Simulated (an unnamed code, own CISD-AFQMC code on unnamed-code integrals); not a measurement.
CH3Al, SMILES `[CH][AlH2]` (lower triplet) (charge 0, multiplicity 3). This triplet lies 0.80 eV below the relaxed singlet at the level composite: frozen-core CCSD(T) with HF/cc-pVQZ and the correlation energy extrapolated as X^-3 from cc-pVTZ and cc-pVQZ, plus CCSDT(Q) minus CCSD(T) in cc-pVDZ // PBE0-D3(BJ)/def2-TZVP (unnamed code).

Cartesian coordinates (Å):
```xyz
5

C      1.2207    -0.1093    -0.0392
Al    -0.6598     0.0596     0.0218
H      2.2976    -0.2076    -0.0761
H     -1.3029     1.5015     0.1454
H     -1.5557    -1.2442    -0.0520
```
Charge 0, spin multiplicity 3.

Frozen-core energies in cc-pVDZ from the unnamed code at a geometry from PBE0-D3(BJ)/def2-TZVP; the HF reference has <S^2> = 2.02 and the T1 diagnostic is 0.014.

```
level                                                                             energy (Ha)  difference from CCSDTQ (mHa)
--------------------------------------------------------------------------------  -----------  ----------------------------
HF                                                                                 -281.43593                        191.80
MP2                                                                                -281.58711                         40.62
CCSD                                                                               -281.62313                          4.61
CCSD(T)                                                                            -281.62666                          1.08
CCSDT                                                                              -281.62753                          0.21
CCSDT(Q)                                                                           -281.62771                          0.02
phaseless AFQMC, CISD trial (own CISD-AFQMC code on the unnamed code integrals; ±0.13 mHa)   -281.62758                          0.16
CCSDTQ                                                                             -281.62774                          0.00
```
